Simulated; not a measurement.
## Convergence series on SrF₂ (Fm-3m, 3 atoms in the cell)

```yaml
crystal:
  lattice:
    - [0.00000, 2.88073, 2.88073]
    - [2.88073, 0.00000, 2.88073]
    - [2.88073, 2.88073, 0.00000]
  atoms:
    - { symbol: Sr, position: [0.00000, 0.00000, 0.00000] }
    - { symbol: F, position: [0.75000, 0.75000, 0.75000] }
    - { symbol: F, position: [0.25000, 0.25000, 0.25000] }
```

Computed with HSE06, PAW files made with PBE (plane waves).

The starting cell comes from a database of computed structures (which also holds hypothetical and non-ambient phases and stackings), without a prior relaxation at this level. Its lattice was rescaled by a random factor within 2.5 % of one. The program's pressure includes its estimate of the finite-basis (Pulay) stress.

Held fixed: basis.ecutwfc = 30.9 Ry; hamiltonian.xc = hse06; hamiltonian.pseudopotentials = {kind: paw} (an earlier, softer set of the program's PAW files); scf.occupations.method = gaussian; scf.occupations.width = 0.0015 Ry.

ΔF is the free energy per atom less that of the last row (6 6 6).

The series runs over kpoints.mp_grid.grid = 2 2 2; 3 3 3; 4 4 4; 5 5 5; 6 6 6.

**Question.** From which setting on does the pressure stay within 0.1 GPa of the last one?

**Answer.** From kpoints.mp_grid.grid = 3 3 3 on; the one before it is off by 0.43 GPa. The value it settles on is 1.92 GPa at this level of theory and with the other settings as held.

| kpoints.mp_grid.grid | ΔF (meV/atom) | pressure (GPa) | gap on the mesh (eV) | k-points |
|---|---|---|---|---|
| 2 2 2 | 12.2 | 2.34 | 9.109 | 3 |
| 3 3 3 | 0.23 | 1.92 | 9.207 | 4 |
| 4 4 4 | 0.00 | 1.91 | 9.112 | 8 |
| 5 5 5 | 0.04 | 1.91 | 9.162 | 10 |
| 6 6 6 | 0.00 | 1.92 | 9.112 | 16 |

Gaps are taken between levels on the mesh.

Keys are those of the program.
